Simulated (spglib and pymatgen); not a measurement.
# Rb2SnCl6 in Fm-3m

Space group Fm-3m (No. 225); a = b = c = 10.1624 Å, α = β = γ = 90.00°

```tsv
atom	site	symmetry	x	y	z
Rb	8c	-43m	0.2500	0.2500	0.2500
Sn	4a	m-3m	0.0000	0.0000	0.0000
Cl	24e	4m.m	0.0000	0.0000	0.2409
```

Expand the sites to the full conventional cell.

36 atoms, in fractional coordinates:

```json
[
 {"atom": "Rb", "x": "0.2500", "y": "0.2500", "z": "0.2500"},
 {"atom": "Rb", "x": "0.2500", "y": "0.2500", "z": "0.7500"},
 {"atom": "Rb", "x": "0.2500", "y": "0.7500", "z": "0.2500"},
 {"atom": "Rb", "x": "0.2500", "y": "0.7500", "z": "0.7500"},
 {"atom": "Rb", "x": "0.7500", "y": "0.2500", "z": "0.2500"},
 {"atom": "Rb", "x": "0.7500", "y": "0.2500", "z": "0.7500"},
 {"atom": "Rb", "x": "0.7500", "y": "0.7500", "z": "0.2500"},
 {"atom": "Rb", "x": "0.7500", "y": "0.7500", "z": "0.7500"},
 {"atom": "Sn", "x": "0.0000", "y": "0.0000", "z": "0.0000"},
 {"atom": "Sn", "x": "0.0000", "y": "0.5000", "z": "0.5000"},
 {"atom": "Sn", "x": "0.5000", "y": "0.0000", "z": "0.5000"},
 {"atom": "Sn", "x": "0.5000", "y": "0.5000", "z": "0.0000"},
 {"atom": "Cl", "x": "0.0000", "y": "0.0000", "z": "0.2409"},
 {"atom": "Cl", "x": "0.0000", "y": "0.0000", "z": "0.7591"},
 {"atom": "Cl", "x": "0.0000", "y": "0.2409", "z": "0.0000"},
 {"atom": "Cl", "x": "0.0000", "y": "0.2591", "z": "0.5000"},
 {"atom": "Cl", "x": "0.0000", "y": "0.5000", "z": "0.2591"},
 {"atom": "Cl", "x": "0.0000", "y": "0.5000", "z": "0.7409"},
 {"atom": "Cl", "x": "0.0000", "y": "0.7409", "z": "0.5000"},
 {"atom": "Cl", "x": "0.0000", "y": "0.7591", "z": "0.0000"},
 {"atom": "Cl", "x": "0.2409", "y": "0.0000", "z": "0.0000"},
 {"atom": "Cl", "x": "0.2409", "y": "0.5000", "z": "0.5000"},
 {"atom": "Cl", "x": "0.2591", "y": "0.0000", "z": "0.5000"},
 {"atom": "Cl", "x": "0.2591", "y": "0.5000", "z": "0.0000"},
 {"atom": "Cl", "x": "0.5000", "y": "0.0000", "z": "0.2591"},
 {"atom": "Cl", "x": "0.5000", "y": "0.0000", "z": "0.7409"},
 {"atom": "Cl", "x": "0.5000", "y": "0.2409", "z": "0.5000"},
 {"atom": "Cl", "x": "0.5000", "y": "0.2591", "z": "0.0000"},
 {"atom": "Cl", "x": "0.5000", "y": "0.5000", "z": "0.2409"},
 {"atom": "Cl", "x": "0.5000", "y": "0.5000", "z": "0.7591"},
 {"atom": "Cl", "x": "0.5000", "y": "0.7409", "z": "0.0000"},
 {"atom": "Cl", "x": "0.5000", "y": "0.7591", "z": "0.5000"},
 {"atom": "Cl", "x": "0.7409", "y": "0.0000", "z": "0.5000"},
 {"atom": "Cl", "x": "0.7409", "y": "0.5000", "z": "0.0000"},
 {"atom": "Cl", "x": "0.7591", "y": "0.0000", "z": "0.0000"},
 {"atom": "Cl", "x": "0.7591", "y": "0.5000", "z": "0.5000"}
]
```

Coordinates from mp-23059 of the Materials Project (computed, not measured). Analysis: spglib and pymatgen, 0.01 Å.
